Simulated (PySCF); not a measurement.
Gas-phase reaction: HF + C₄H₆ (butadiene) = CH₃F + C₃H₄ (propyne)

Energies from PySCF (xtb for GFN2), thermal terms from the rigid-rotor harmonic-oscillator model, ideal gas at 1 bar. The comparison is the NASA 1993 polynomial table, which mixes measured and estimated data. † marks an energy on the PBE0/def2-TZVP geometry and frequencies; other levels use their own. All species are closed-shell singlets. The table's entry may be an old estimate for CH₃F (not checked at source).

GFN2-xTB gives ΔH°(298 K) = 0.6 kJ.

What does HF/def2-TZVP† give, and where does the table lie?

HF/def2-TZVP†: 84.0 kJ. Table: 109.4 kJ.
